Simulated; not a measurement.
This concerns the formation energy of SrMoO3 (cubic perovskite, Pm-3m) from the elements. Reaction: Mo (bcc) + Sr (fcc) + 3/2 O2 (gas) → SrMoO3 (cubic perovskite). Negative: the products are lower in energy. The value is per atom of the solid.

SrMoO3 (cubic perovskite, Pm-3m), 5 atoms in the cell; spin state with PBE: run without spin, k-point mesh 8×8×8 on the run's own vectors.
```
MoSrO3
1.0
    3.99549     0.00000     0.00000
    0.00000     3.99549     0.00000
    0.00000     0.00000     3.99549
Sr Mo O
1 1 3
Direct
  0.50000   0.50000   0.50000
  0.00000   0.00000   0.00000
  0.50000   0.00000   0.00000
  0.00000   0.50000   0.00000
  0.00000   0.00000   0.50000
```

Mo (bcc, Im-3m), 1 atom in the cell; spin state with PBE: run without spin, k-point mesh 26×26×26 on the run's own vectors. Conventional cell: a = b = c = 3.1612 Å, α = β = γ = 90.00°.

Sr (fcc, Fm-3m), 1 atom in the cell, k-point mesh 18×18×18 on the run's own vectors. Conventional cell: a = b = c = 6.039 Å, α = β = γ = 90.00°.

An isolated O2 molecule (triplet) in a box of 11 × 11 × 13 Å.

Computed with an electronic-structure code (plane waves, PAW), the program's default PAW set, cutoff 420 eV. The structures are at rest with PBE; other levels are single points on them. Neutral cells; Fermi-Dirac smearing of at most 0.10 eV in the solids, energies taken to zero width. The lattices are those relaxed with PBE, so at other levels the solids can be strained. The PAW files were made for PBE and serve at the other functionals too. Space groups of crystals are read within 0.01 Å. No zero-point or thermal terms. No structure search was made; lower ones may exist. No Hubbard U is applied.

What is the computed value (PBEsol)?

-2.50 eV/atom, for Mo (bcc) + Sr (fcc) + 3/2 O2 (gas) → SrMoO3 (cubic perovskite).

The program is a quantum-chemistry and plane-wave code.
